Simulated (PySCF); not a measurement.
Gas-phase reaction: 2 GaH + F + FO = 2 GaF + H₂O

Energies from PySCF, thermal terms from the rigid-rotor harmonic-oscillator model, ideal gas at 1 bar. † marks an energy on the PBE0/def2-TZVP geometry and frequencies; other levels use their own. MP2 and CCSD(T) freeze the core. 6-31G* has spherical d functions here. Open shells (unrestricted): F (multiplicity 2), FO (multiplicity 2); the rest are closed-shell singlets. Spin-orbit splitting is ignored; it lowers the true energy and changes the entropy of F, FO. B3LYP is the form with VWN-RPA correlation. Ga: all electrons, no relativistic terms. GaH: computed as isolated molecules; such fragments, hydroxides, amides, oligomers or adducts are transient or little studied in the gas. MP2 isn't extrapolated to the basis-set limit. CCSD(T) isn't extrapolated to the basis-set limit.

| level | ΔH°(298 K), kJ |
|---|---|
| B3LYP/def2-TZVP† | -1274 |
| BLYP/def2-TZVP† | ___ |
| CCSD(T)/def2-SVP† | -1241 |
| HF/6-31G* | -1040 |
| HF/def2-TZVP† | -1082 |
| MP2/def2-TZVPP† | ___ |
| PBE/def2-SVP | ___ |
| PBE/def2-TZVP† | ___ |
| PBE0/def2-SVP† | -1250 |
| PBE0/def2-TZVP | -1270 |
| LDA/def2-TZVP† | -1410 |

### Question
Complete the blanks.

### Answer

- BLYP/def2-TZVP†, ΔH°(298 K), kJ: -1271
- MP2/def2-TZVPP†, ΔH°(298 K), kJ: -1394
- PBE/def2-SVP, ΔH°(298 K), kJ: -1264
- PBE/def2-TZVP†, ΔH°(298 K), kJ: -1287
